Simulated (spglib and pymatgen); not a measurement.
Simulated powder pattern, Co Kα, λ = 1.79026 Å (kinematic, ideal powder, no thermal factors, no anomalous dispersion; the 14 strongest lines at most, above 1 %, up to 2θ = 90°):

```
2θ (°)  I/Imax (%)
------  ----------
28.00          1.5
34.47          4.0
40.01          7.4
44.97           20
49.54           22
52.77          100
57.87           16
60.79           26
61.74           14
68.22          2.5
69.12          5.2
76.15          2.6
86.34          3.5
89.70          6.3
```

Q: To which candidate does the pattern belong?
A) Sc7NiBr12, R-3, hexagonal axes (No. 148), a = b = 13.9471 Å, c = 9.5213 Å, α = β = 90.00°, γ = 120.00°
B) Sc6Al16Ni7, Fm-3m (No. 225), a = b = c = 12.0730 Å, α = β = γ = 90.00°
C) Sc2(Ni7B2)3, Fm-3m (No. 225), a = b = c = 10.4668 Å, α = β = γ = 90.00°
D) Sc6Si7Ni16, Fm-3m (No. 225), a = b = c = 11.3511 Å, α = β = γ = 90.00°

A: C, Sc2(Ni7B2)3, Fm-3m (No. 225), a = b = c = 10.4668 Å, α = β = γ = 90.00°

Other candidates: Sc7NiBr12, DFT-relaxed, Materials Project mp-1190159; Sc6Si7Ni16, DFT-relaxed, Materials Project mp-5382; Sc6Al16Ni7, DFT-relaxed, Materials Project mp-1194264.

The structure is the DFT-relaxed one (GGA, GGA+U or r2SCAN) of Materials Project entry mp-647205. Analysis: spglib and pymatgen, 0.01 Å.
